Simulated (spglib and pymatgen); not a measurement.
## Ti3In4: a form to analyse

```cif
data_In8Ti6
_chemical_formula_sum 'Ti6 In8'
_space_group_name_H-M_alt 'P4/mbm'
_space_group_IT_number 127
_space_group_name_Hall '-P 4 2ab'
_cell_length_a 9.99403
_cell_length_b 9.99403
_cell_length_c 2.98865
_cell_angle_alpha 90.000
_cell_angle_beta 90.000
_cell_angle_gamma 90.000
loop_
_atom_site_label
_atom_site_type_symbol
_atom_site_symmetry_multiplicity
_atom_site_Wyckoff_symbol
_atom_site_fract_x
_atom_site_fract_y
_atom_site_fract_z
_atom_site_occupancy
Ti1 Ti 4 h 0.17633 0.32367 0.50000 1
Ti2 Ti 2 d 0.00000 0.50000 0.00000 1
In1 In 8 i 0.21204 0.05876 0.00000 1
```

Q: Which lines does a powder of this crystal give with Cu Kα radiation (λ = 1.54184 Å)?

A: Simulated powder pattern, Cu Kα, λ = 1.54184 Å (kinematic, ideal powder, no thermal factors, no anomalous dispersion; the 30 strongest lines at most, above 1 %, up to 2θ = 90°):

```
2θ (°)  I/Imax (%)          hkl
------  ----------  -----------
19.86          6.6        (210)
25.20           49        (220)
28.24           23        (310)
29.90           56        (001)
32.30           42        (320)
35.94           12        (400)
36.16           50        (211)
37.09          100        (410)
38.21           25        (330)
39.49           51        (221)
40.36           11        (420)
41.59           43        (311)
44.58           43        (321)
47.43           18        (401)
48.35           30        (411)
51.03          6.8        (421)
53.46          6.1        (530)
56.12           12        (511)
59.20          7.8        (540)
62.12           14        (002)
62.32           17        (630)
63.99          6.1        (601)
66.11           15  (710)+(550)
66.99          8.9        (621)
67.73           24        (541)
68.13          6.0        (222)
70.65           25        (631)
71.76          7.9        (322)
74.22           17  (711)+(551)
74.61           24        (412)
```

Structure: Materials Project mp-20433, relaxed with DFT. Worked out with spglib and pymatgen to 0.01 Å.
